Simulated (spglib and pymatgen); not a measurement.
# Tb2CoGe2 in C2/m

```cif
data_Co4Ge8Tb8
_chemical_formula_sum 'Tb8 Co4 Ge8'
_space_group_name_H-M_alt 'C2/m'
_space_group_IT_number 12
_space_group_name_Hall '-C 2y'
_cell_length_a 10.47587
_cell_length_b 4.17345
_cell_length_c 10.19063
_cell_angle_alpha 90.000
_cell_angle_beta 117.470
_cell_angle_gamma 90.000
loop_
_atom_site_label
_atom_site_type_symbol
_atom_site_symmetry_multiplicity
_atom_site_Wyckoff_symbol
_atom_site_fract_x
_atom_site_fract_y
_atom_site_fract_z
_atom_site_occupancy
Tb1 Tb 4 i 0.18980 0.00000 0.11676 1
Tb2 Tb 4 i 0.00737 0.00000 0.33454 1
Co1 Co 4 i 0.27415 0.00000 0.65829 1
Ge1 Ge 4 i 0.48767 0.00000 0.12191 1
Ge2 Ge 4 i 0.33799 0.00000 0.43916 1
```

### Question
How many optical modes are there at Γ, of which symmetry, and which show in IR and Raman spectra?

### Answer
Point group 2/m, 10 atoms in the primitive cell, 30 modes. Γ = 10Ag + 5Bg + 5Au + 10Bu. Acoustic: Au + 2Bu. IR active: 4Au + 8Bu. Raman active: 10Ag + 5Bg. Silent: none. (Labels as in phonopy's character tables, standard setting.)

Structure: Materials Project mp-1205305, relaxed with DFT. Worked out with spglib and pymatgen to 0.01 Å.
